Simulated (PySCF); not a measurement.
Gas-phase reaction: 2 GaH₂Cl + H₂ → 2 GaH₃ + Cl₂

Method: PySCF energies plus ideal-gas RRHO corrections (1 bar). † marks an energy on the PBE0/def2-TZVP geometry and frequencies; other levels use their own. MP2 and CCSD(T) freeze the core. 6-31G* has spherical d functions here. All species are closed-shell singlets. B3LYP is the form with VWN-RPA correlation. Ga: all electrons, no relativistic terms. GaH₂Cl, GaH₃: computed as isolated molecules; such fragments, hydroxides, amides, oligomers or adducts are transient or little studied in the gas. MP2 isn't extrapolated to the basis-set limit. CCSD(T) isn't extrapolated to the basis-set limit.

```
level              ΔH°(298 K), kJ
-----------------  --------------
B3LYP/6-31G*           (withheld)
BLYP/def2-TZVP†        (withheld)
CCSD(T)/def2-SVP†             434
MP2/def2-TZVPP†               441
PBE0/def2-SVP†         (withheld)
PBE0/def2-TZVP         (withheld)
r2SCAN/def2-TZVP†             426
LDA/def2-TZVP†                399
```

### Question
Fill in the missing entries.

### Answer

- B3LYP/6-31G*, ΔH°(298 K), kJ: 417
- BLYP/def2-TZVP†, ΔH°(298 K), kJ: 394
- PBE0/def2-SVP†, ΔH°(298 K), kJ: 431
- PBE0/def2-TZVP, ΔH°(298 K), kJ: 410
